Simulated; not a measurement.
Species: HfOBr, charge 0, multiplicity 2. SMILES: [Br][Hf]=[O]
Geometry from a B3LYP-D3(BJ)/def2-TZVP optimisation:
```
Hf
O 1 1.7469
Br 1 2.5306 2 111.60
```
Charge 0, spin multiplicity 2.

Wanted: size of the dipole moment, in D. Terms: open shells spin-unrestricted; LANL2DZ with its own core potentials from Na on; def2 sets with scalar-relativistic core potentials past Kr; six Cartesian d functions in 6-31G* and its kin unless marked 5d; dispersion terms only where a functional's name holds one; spin-orbit terms left out. First-principles rows: single points at B3LYP-D3(BJ) geometries.

```csv
level,program,size of the dipole moment (D)
SVWN5/6-31G* with LANL2DZ past Ar,unnamed code,4.02
PBE/LANL2DZ,unnamed code,4.47
PBE/def2-SVP,unnamed code,4.37
PBE/6-31G* with LANL2DZ past Ar,unnamed code,4.24
B3LYP/LANL2DZ,unnamed code,4.83
B3LYP/6-31G* with LANL2DZ past Ar,unnamed code,4.57
PBE0/6-31G* with LANL2DZ past Ar,unnamed code,4.80
```

No value to compare with is used here. The 7 habitual levels span 4.02 (SVWN5/6-31G* with LANL2DZ past Ar) to 4.83 D (B3LYP/LANL2DZ).

The levels are drawn from those run, B3LYP/6-31G* more often than the rest, none by its result; left out are runs that failed, that the program found above a lower state of the same kind, or whose <S^2> lies over 0.5 above the pure value.
